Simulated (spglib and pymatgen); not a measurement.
Space group P2₁/c (No. 14); a = 5.1352 Å, b = 5.5241 Å, c = 8.9789 Å, α = 90.00°, β = 124.67°, γ = 90.00°

```tsv
atom	site	symmetry	x	y	z
Lu	4e	1	0.2734	0.0790	0.2513
Ni	2b	-1	0.5000	0.5000	0.5000
Ni	2c	-1	0.0000	0.0000	0.5000
O	4e	1	0.1290	0.4595	0.2447
O	4e	1	0.3605	0.3139	0.0551
O	4e	1	0.2435	0.8015	0.0596
```

### Question
List the spots of the zero-order Laue zone for the beam along [011].

### Answer
one of each Friedel pair, out to 0.82 1/Å (kinematic intensities, thin crystal, no double diffraction; above 0.5 % of the strongest):

```
hkl     g (1/Å)  d (Å)  I (%)
------  -------  -----  -----
100       0.237  4.223    2.1
1 1 -1    0.266  3.761    6.8
1 -1 1    0.379  2.638    100
1 2 -2    0.433  2.309    1.7
2 1 -1    0.450  2.223     12
0 2 -2    0.452  2.212     11
200       0.474  2.112     24
2 2 -2    0.532  1.881     70
1 -2 2    0.577  1.732    1.6
2 -1 1    0.590  1.694    5.3
1 3 -3    0.638  1.568    9.8
3 1 -1    0.668  1.497     67
300       0.710  1.408    4.4
2 -2 2    0.758  1.319     26
1 -3 3    0.791  1.264    6.5
3 -1 1    0.816  1.226    2.6
```

Coordinates from mp-1105866 of the Materials Project (computed, not measured). Analysis: spglib and pymatgen, 0.01 Å.
